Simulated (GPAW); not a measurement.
## Screening of a field by 2H-HfI2 monolayer

Aim: the dipole that a field along the normal induces in 2H-HfI2 monolayer.

Program: GPAW 26.7.0. Level of theory: GPAW, PAW setups; layer in a repeated cell with vacuum, relaxation of atoms and in-plane cell, in the first sound run; inputs show where later runs differ. Results are calculated unless marked as measured.

## Step 1: Set-up

The cell holds 3 atoms: 2 I and 1 Hf. Cell: a = 4.049 Å, b = 4.049 Å, c = 21.988 Å, α = 90.0°, β = 90.0°, γ = 120.0°. Vacuum lies along c.

## Step 2: Relaxing the atoms

The atoms are relaxed first, since the surface dipole, and with it the work function, follows the positions of the outer layers.

File run.py:

```python
import json
import numpy as np
from ase import Atoms
from ase.filters import FrechetCellFilter
from ase.optimize import BFGS
from gpaw import GPAW, PW

slab = Atoms(
    ['I', 'Hf', 'I'],
    positions=[
        [-0.00000, 2.33775, 9.00000],
        [0.00000, 0.00000, 10.99379],
        [-0.00000, 2.33775, 12.98757]],
    cell=[[4.0491, 0.0, 0.0], [-2.02455, 3.50662, 0.0], [0.0, 0.0, 21.9876]],
    pbc=[True, True, True])

slab.calc = GPAW(mode=PW(600), xc='PBE', kpts={'size': (9, 9, 1), 'gamma': True},
                 occupations={'name': 'fermi-dirac', 'width': 0.05}, nbands='160%',
                 convergence={'density': 1e-05}, maxiter=200,
                 symmetry={'tolerance': 1e-3}, txt='slab.txt')
result = {}
# The in-plane cell is free; stress needs a cell that repeats along all three vectors
path = []
opt = BFGS(FrechetCellFilter(slab, mask=[1, 1, 0, 0, 0, 1]), maxstep=0.2)
opt.attach(lambda: path.append((slab.get_potential_energy(), slab.positions.tolist(), slab.get_forces().tolist())))
result['relaxed'] = bool(opt.run(fmax=0.02, steps=45))
result['path'] = path
result['cell'] = slab.cell.tolist()
print('in-plane lattice', slab.cell.cellpar().round(4)[[0, 1, 5]])
energy = slab.get_potential_energy()
fermi = slab.calc.get_fermi_level()
v = slab.calc.get_electrostatic_potential().mean((0, 1)) - fermi
n = slab.calc.get_pseudo_density().mean((0, 1))
L = slab.cell[2, 2]
z = np.arange(len(v)) * L / len(v)
low, high = slab.positions[:, 2].min(), slab.positions[:, 2].max()
below, above = np.interp([low - 6.8, high + 6.8], z, v)
slopes = [np.interp(x, z, np.gradient(v, z)) for x in (low - 6.8, high + 6.8)]
eps = np.array([[slab.calc.get_eigenvalues(k, s) for k in range(len(slab.calc.get_ibz_k_points()))]
                for s in range(slab.calc.get_number_of_spins())]) - fermi
top, bottom = eps[eps < 0].max(), eps[eps > 0].min()
dipole = slab.get_dipole_moment()[2]
print(f'energy {energy:.4f} eV, Fermi level {fermi:.4f} eV, dipole {dipole:.5f} e A')
print(f'potential 6.8 A off the faces, from the Fermi level: lower {below:.4f} eV, upper {above:.4f} eV')
print(f'slope of the potential there: lower {slopes[0]:.5f}, upper {slopes[1]:.5f} eV/A')
print(f'nearest levels on the mesh: {top:.4f} and {bottom:.4f} eV')
print('magnetic moment', round(slab.get_magnetic_moment(), 3))
result.update(energy=energy, fermi=fermi, dipole=dipole, below=below, above=above, slopes=slopes, edges=[top, bottom],
              z=z.tolist(), v=v.tolist(), n=n.tolist(), positions=slab.positions.tolist(),
              forces=slab.get_forces(apply_constraint=False).tolist(), moments=slab.get_magnetic_moments().tolist())
json.dump(result, open('result.json', 'w'))
```

Launch:

```bash
$ OMP_NUM_THREADS=1 OPENBLAS_NUM_THREADS=1 python run.py
```

What it wrote:

```text
Step          Energy          fmax
BFGS:    0      -12.084680        1.625997
BFGS:    1      -12.177156        1.466836
BFGS:    2      -12.452362        0.619994
BFGS:    3      -12.486018        0.215639
BFGS:    4      -12.488809        0.177320
BFGS:    5      -12.491164        0.198457
BFGS:    6      -12.495472        0.177884
BFGS:    7      -12.498816        0.098106
BFGS:    8      -12.500068        0.033003
BFGS:    9      -12.500207        0.004839
in-plane lattice [  3.7709   3.7709 120.    ]
energy -12.5002 eV, Fermi level 0.8594 eV, dipole -0.00026 e A
potential 6.8 A off the faces, from the Fermi level: lower 2.8554 eV, upper 2.8565 eV
slope of the potential there: lower -0.00028, upper -0.00021 eV/A
nearest levels on the mesh: -0.3647 and 0.4404 eV
magnetic moment 0.0
```

Elapsed: 5.2 min, on 1 thread of AMD EPYC 7B13 (Zen 3), shared host; peak memory 0.39 GiB.

Numbers from this step:

| Property | Result |
| --- | --- |
| dipole along the normal | -2.63e-4 e·Å |
| levels nearest the Fermi level on the mesh | -0.3647, 0.4404 eV from the Fermi level |

Electrostatic potential energy of an electron (without an applied field's), less the Fermi level, planar mean against z:

```tsv
z (Å)	electrostatic potential energy of an electron (without an applied field's), less the Fermi level, planar mean (eV)
0.0	2.86
0.5	2.86
1.0	2.86
1.5	2.86
2.0	2.86
2.5	2.86
3.0	2.86
3.5	2.86
4.0	2.85
4.5	2.85
5.0	2.85
5.5	2.85
6.0	2.84
6.5	2.81
7.0	2.69
7.5	2.17
8.0	-0.0322
8.5	-8.30
9.0	-20.2
9.5	-11.5
10.0	-4.53
10.5	-9.53
11.0	-16.6
11.5	-9.29
12.0	-4.55
12.5	-11.9
13.0	-20.2
13.5	-7.97
14.0	0.0636
14.5	2.20
15.0	2.70
15.5	2.82
16.0	2.85
16.5	2.85
17.0	2.86
17.5	2.86
18.0	2.86
18.5	2.86
19.0	2.86
19.5	2.86
20.0	2.86
20.5	2.86
21.0	2.86
21.5	2.86
```

The pseudo valence density, planar mean oscillates, so the rows of the table below give means over windows of 0.5 Å about each position, cut where the curve ends. Its maxima inside the range that stand out by 2 % of the span (Å: e/Å³): 8.62: 0.306, 9.50: 0.351, 10.91: 0.848, 12.49: 0.351, 13.37: 0.306. Its minima: 8.97: 0.160, 10.03: 0.271, 11.96: 0.271, 13.02: 0.160.

Pseudo valence density, planar mean against z; means over each step:

z (Å), pseudo valence density, planar mean (e/Å³) and a bar:
```
      5.0      0.000 
      5.5      0.000 
      6.0      0.000 
      6.5      0.002 
      7.0      0.008 
      7.5      0.035 #
      8.0      0.135 #####
      8.5      0.276 ##########
      9.0      0.201 ########
      9.5      0.316 ############
     10.0      0.292 ###########
     10.5      0.458 #################
     11.0      0.794 ##############################
     11.5      0.447 #################
     12.0      0.292 ###########
     12.5      0.313 ############
     13.0      0.203 ########
     13.5      0.274 ##########
     14.0      0.132 #####
     14.5      0.034 #
     15.0      0.008 
     15.5      0.002 
     16.0      0.000 
     16.5      0.000 
     17.0      0.000
```

The relaxation lowered the energy of the cell by 0.416 eV (energies extrapolated to zero smearing; the optimiser's log prints free energies). The largest force left on a free atom is 2.5e-4 eV/Å.

## Step 3: Plane waves, PBE

With the geometry fixed, the planar mean of the potential gives the vacuum level on each side.

This step: GPAW, PAW setups; slab in vacuum (GPAW 26.7.0).

The cell differs from the one that the last finished run ended in (c 21.988 → 21.900 Å).

run.py, as its differences from that of step 2:

```diff
@@ -3,4 +3,2 @@
 from ase import Atoms
-from ase.filters import FrechetCellFilter
-from ase.optimize import BFGS
 from gpaw import GPAW, PW
@@ -10,21 +8,14 @@
     positions=[
-        [-0.00000, 2.33775, 9.00000],
-        [0.00000, 0.00000, 10.99379],
-        [-0.00000, 2.33775, 12.98757]],
-    cell=[[4.0491, 0.0, 0.0], [-2.02455, 3.50662, 0.0], [0.0, 0.0, 21.9876]],
-    pbc=[True, True, True])
+        [0.00000, 2.17711, 9.00000],
+        [-0.00000, 0.00000, 10.94996],
+        [0.00000, 2.17711, 12.89990]],
+    cell=[[3.77086, -0.0, 0.0], [-1.88543, 3.26565, 0.0], [0.0, 0.0, 21.8999]],
+    pbc=[True, True, False])
 
-slab.calc = GPAW(mode=PW(600), xc='PBE', kpts={'size': (9, 9, 1), 'gamma': True},
+slab.calc = GPAW(mode=PW(400), xc='PBE', kpts={'size': (9, 9, 1), 'gamma': True},
                  occupations={'name': 'fermi-dirac', 'width': 0.05}, nbands='160%',
                  convergence={'density': 1e-05}, maxiter=200,
+                 poissonsolver={'dipolelayer': 'xy'},
                  symmetry={'tolerance': 1e-3}, txt='slab.txt')
 result = {}
-# The in-plane cell is free; stress needs a cell that repeats along all three vectors
-path = []
-opt = BFGS(FrechetCellFilter(slab, mask=[1, 1, 0, 0, 0, 1]), maxstep=0.2)
-opt.attach(lambda: path.append((slab.get_potential_energy(), slab.positions.tolist(), slab.get_forces().tolist())))
-result['relaxed'] = bool(opt.run(fmax=0.02, steps=45))
-result['path'] = path
-result['cell'] = slab.cell.tolist()
-print('in-plane lattice', slab.cell.cellpar().round(4)[[0, 1, 5]])
 energy = slab.get_potential_energy()
```

What it wrote:

```text
energy -12.4963 eV, Fermi level 0.8746 eV, dipole 0.00018 e A
potential 6.8 A off the faces, from the Fermi level: lower 2.8562 eV, upper 2.8551 eV
slope of the potential there: lower -0.00004, upper 0.00004 eV/A
nearest levels on the mesh: -0.3649 and 0.4406 eV
magnetic moment 0.0
```

Elapsed: 20 s, on 1 thread; peak memory 0.21 GiB.

This step gave:

```yaml
dipole_along_the_normal: 1.79e-4 e·Å
levels_nearest_the_fermi_level_on_the_mesh: -0.3649, 0.4406 eV from the Fermi level
upper_work_function: 2.855 eV
lower_work_function: 2.856 eV
upper_ionisation_energy: 3.220 eV
```

The electrostatic potential energy of an electron (without an applied field's), less the Fermi level, planar mean by z:

```tsv
z (Å)	electrostatic potential energy of an electron (without an applied field's), less the Fermi level, planar mean (eV)
0	2.86
1	2.86
2	2.86
3	2.86
4	2.86
5	2.85
6	2.84
7	2.67
8	-0.439
9	-20.3
10	-4.52
11	-16.4
12	-4.65
13	-19.6
14	0.384
15	2.72
16	2.85
17	2.85
18	2.85
19	2.86
20	2.86
21	2.86
```

Pseudo valence density, planar mean against z:

```tsv
z (Å)	pseudo valence density, planar mean (e/Å³)
0.00	1.2e-6
0.63	-1.2e-6
1.25	1.0e-6
1.67	9.0e-7
2.29	0
2.92	0
3.55	1.3e-6
4.17	3.7e-6
4.59	1.1e-5
5.21	5.8e-5
5.84	3.0e-4
6.47	0.00174
7.09	0.0108
7.72	0.0671
8.13	0.192
8.76	0.234
9.39	0.332
10.01	0.269
10.64	0.622
11.05	0.838
11.68	0.293
12.31	0.351
12.93	0.153
13.56	0.277
13.97	0.117
14.60	0.0201
15.23	0.00317
15.85	5.4e-4
16.48	9.6e-5
17.10	2.1e-5
17.52	8.1e-6
18.15	1.3e-6
18.77	0
19.40	0
20.02	0
20.44	-9.4e-7
21.07	1.1e-6
21.69	-1.2e-6
```

The layer is gapped, so the Fermi level lies somewhere inside the gap, set by smearing and numerics, and these work functions are no property of the material; the band edges below the vacuum level are. The potential is flat to 4.3e-5 eV/Å where it is read, so the vacuum is wide enough.

## Step 4: Field on

A uniform field along the normal polarises the slab; the atoms stay fixed, so this is the electronic response alone.

run.py, as its differences from that of step 3:

```diff
@@ -4,2 +4,3 @@
 from gpaw import GPAW, PW
+from gpaw.external import ConstantElectricField
 
@@ -18,2 +19,3 @@
                  poissonsolver={'dipolelayer': 'xy'},
+                 external=ConstantElectricField(-0.2, [0, 0, 1]),
                  symmetry={'tolerance': 1e-3}, txt='slab.txt')
```

What it wrote:

```text
energy -12.5048 eV, Fermi level 0.8694 eV, dipole -0.08492 e A
potential 6.8 A off the faces, from the Fermi level: lower 2.2384 eV, upper 3.4868 eV
slope of the potential there: lower -0.00005, upper 0.00005 eV/A
nearest levels on the mesh: -0.3633 and 0.4389 eV
magnetic moment 0.0
```

Run time: 66 s. Hardware: 1 thread; peak memory 0.3 GiB.

This step gave:

| Quantity | Value |
| --- | --- |
| dipole along the normal | -0.08492 e·Å |
| levels nearest the Fermi level on the mesh | -0.3633, 0.4389 eV from the Fermi level |
| potential below the slab, the applied field's own ramp left out | 2.238 eV from the Fermi level |
| potential above the slab, the applied field's own ramp left out | 3.487 eV from the Fermi level |

Table of electrostatic potential energy of an electron (without an applied field's), less the Fermi level, planar mean by z:

```tsv
z (Å)	electrostatic potential energy of an electron (without an applied field's), less the Fermi level, planar mean (eV)
0	2.86
1	2.24
2	2.24
3	2.24
4	2.24
5	2.24
6	2.23
7	2.07
8	-0.967
9	-20.7
10	-4.68
11	-16.4
12	-4.45
13	-19.3
14	0.929
15	3.33
16	3.47
17	3.48
18	3.49
19	3.49
20	3.49
21	3.49
```

The dipole is now -0.0849 e Å, against 1.8e-4 in the run without a field.

## Step 5: In a field

run.py, as its differences from that of step 4:

```diff
@@ -19,3 +19,3 @@
                  poissonsolver={'dipolelayer': 'xy'},
-                 external=ConstantElectricField(-0.2, [0, 0, 1]),
+                 external=ConstantElectricField(-0.1, [0, 0, 1]),
                  symmetry={'tolerance': 1e-3}, txt='slab.txt')
```

What it wrote:

```text
energy -12.4985 eV, Fermi level 0.8733 eV, dipole -0.04243 e A
potential 6.8 A off the faces, from the Fermi level: lower 2.5455 eV, upper 3.1692 eV
slope of the potential there: lower -0.00004, upper 0.00004 eV/A
nearest levels on the mesh: -0.3645 and 0.4402 eV
magnetic moment 0.0
```

Elapsed: 68 s, on 1 thread; peak memory 0.3 GiB.

This step gave:

```yaml
dipole_along_the_normal: -0.04243 e·Å
levels_nearest_the_fermi_level_on_the_mesh: -0.3645, 0.4402 eV from the Fermi level
potential_below_the_slab_the_applied_field_s_own_ramp_left_out: 2.545 eV from the Fermi level
potential_above_the_slab_the_applied_field_s_own_ramp_left_out: 3.169 eV from the Fermi level
```

Table of electrostatic potential energy of an electron (without an applied field's), less the Fermi level, planar mean by z:

```tsv
z (Å)	electrostatic potential energy of an electron (without an applied field's), less the Fermi level, planar mean (eV)
0.0	2.86
0.5	2.55
1.0	2.55
1.5	2.55
2.0	2.55
2.5	2.55
3.0	2.55
3.5	2.55
4.0	2.55
4.5	2.55
5.0	2.54
5.5	2.54
6.0	2.53
6.5	2.50
7.0	2.37
7.5	1.80
8.0	-0.704
8.5	-9.72
9.0	-20.5
9.5	-10.6
10.0	-4.60
10.5	-10.4
11.0	-16.4
11.5	-8.45
12.0	-4.55
12.5	-12.9
13.0	-19.5
13.5	-6.66
14.0	0.656
14.5	2.58
15.0	3.02
15.5	3.13
16.0	3.16
16.5	3.17
17.0	3.17
17.5	3.17
18.0	3.17
18.5	3.17
19.0	3.17
19.5	3.17
20.0	3.17
20.5	3.17
21.0	3.17
21.5	3.16
```

The dipole is now -0.0424 e Å, against 1.8e-4 in the run without a field.

## Step 6: Field on

run.py, as its differences from that of step 5:

```diff
@@ -19,3 +19,3 @@
                  poissonsolver={'dipolelayer': 'xy'},
-                 external=ConstantElectricField(-0.1, [0, 0, 1]),
+                 external=ConstantElectricField(-0.05, [0, 0, 1]),
                  symmetry={'tolerance': 1e-3}, txt='slab.txt')
```

What it wrote:

```text
energy -12.4969 eV, Fermi level 0.8742 eV, dipole -0.02121 e A
potential 6.8 A off the faces, from the Fermi level: lower 2.7002 eV, upper 3.0120 eV
slope of the potential there: lower -0.00004, upper 0.00004 eV/A
nearest levels on the mesh: -0.3648 and 0.4405 eV
magnetic moment 0.0
```

It took 62 s on 1 thread; peak memory 0.3 GiB.

## Step 7: Field on

run.py, as its differences from that of step 6:

```diff
@@ -19,3 +19,3 @@
                  poissonsolver={'dipolelayer': 'xy'},
-                 external=ConstantElectricField(-0.05, [0, 0, 1]),
+                 external=ConstantElectricField(0.05, [0, 0, 1]),
                  symmetry={'tolerance': 1e-3}, txt='slab.txt')
```

What it wrote:

```text
energy -12.4969 eV, Fermi level 0.8742 eV, dipole 0.02121 e A
potential 6.8 A off the faces, from the Fermi level: lower 3.0120 eV, upper 2.7002 eV
slope of the potential there: lower -0.00004, upper 0.00004 eV/A
nearest levels on the mesh: -0.3648 and 0.4405 eV
magnetic moment 0.0
```

It took 62 s on 1 thread; peak memory 0.3 GiB.

Electrostatic potential energy of an electron (without an applied field's), less the Fermi level, planar mean against z:

```tsv
z (Å)	electrostatic potential energy of an electron (without an applied field's), less the Fermi level, planar mean (eV)
0	2.86
1	3.01
2	3.01
3	3.01
4	3.01
5	3.01
6	3.00
7	2.82
8	-0.307
9	-20.2
10	-4.47
11	-16.4
12	-4.69
13	-19.7
14	0.249
15	2.57
16	2.69
17	2.70
18	2.70
19	2.70
20	2.70
21	2.70
```

## Step 8: Field on

run.py, as its differences from that of step 7:

```diff
@@ -19,3 +19,3 @@
                  poissonsolver={'dipolelayer': 'xy'},
-                 external=ConstantElectricField(0.05, [0, 0, 1]),
+                 external=ConstantElectricField(0.1, [0, 0, 1]),
                  symmetry={'tolerance': 1e-3}, txt='slab.txt')
```

What it wrote:

```text
energy -12.4985 eV, Fermi level 0.8733 eV, dipole 0.04243 e A
potential 6.8 A off the faces, from the Fermi level: lower 3.1692 eV, upper 2.5455 eV
slope of the potential there: lower -0.00004, upper 0.00004 eV/A
nearest levels on the mesh: -0.3645 and 0.4402 eV
magnetic moment 0.0
```

Run time: 65 s. Hardware: 1 thread; peak memory 0.3 GiB.

The electrostatic potential energy of an electron (without an applied field's), less the Fermi level, planar mean by z:

```tsv
z (Å)	electrostatic potential energy of an electron (without an applied field's), less the Fermi level, planar mean (eV)
0	2.86
1	3.17
2	3.17
3	3.17
4	3.17
5	3.17
6	3.15
7	2.98
8	-0.174
9	-20.2
10	-4.43
11	-16.4
12	-4.74
13	-19.8
14	0.114
15	2.41
16	2.54
17	2.54
18	2.55
19	2.55
20	2.55
21	2.55
```

The dipole is now 0.0424 e Å, against 1.8e-4 in the run without a field.

[end of part 1 of 2]

[Logs are printed without paths, hosts, clocks, repeated set-up lines and the standing remarks that a program may print on its own settings, such as how far it seeks lower states.]

[Hosts, paths, dates, database ids (printed as entryN), source tags and the programs' standing remarks are cut or masked in the printed files.]
